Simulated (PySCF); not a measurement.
Gas-phase reaction: 2 CH3SiH2 ⇌ H3SiCCH + 5 H + SiH

Energies from PySCF, thermal terms from the rigid-rotor harmonic-oscillator model, ideal gas at 1 bar. † marks an energy on the PBE0/def2-TZVP geometry and frequencies; other levels use their own. MP2 freezes the core. 6-31G* has spherical d functions here. Open shells (unrestricted): CH3SiH2 (multiplicity 2), H (multiplicity 2), SiH (multiplicity 2); the rest are closed-shell singlets. Spin-orbit splitting is ignored; it lowers the true energy and changes the entropy of SiH. CH3SiH2: computed as isolated molecules; such fragments, hydroxides, amides, oligomers or adducts are transient or little studied in the gas. MP2 isn't extrapolated to the basis-set limit.

HF/6-31G* gives ΔH°(298 K) = 1155 kJ.

**Question.** What do MP2/def2-TZVPP†, PBE0/def2-SVP†, MP2/def2-SVP† give?

**Answer.** MP2/def2-TZVPP†: 1360 kJ; PBE0/def2-SVP†: 1428 kJ; MP2/def2-SVP†: 1316 kJ. For scale, ΔH°(298 K) is 1155 kJ at this level, 1407 kJ at ωB97M-V/def2-TZVP†, and runs from 1155 to 1567 kJ over the 20 levels computed († marks an energy on the PBE0/def2-TZVP geometry).
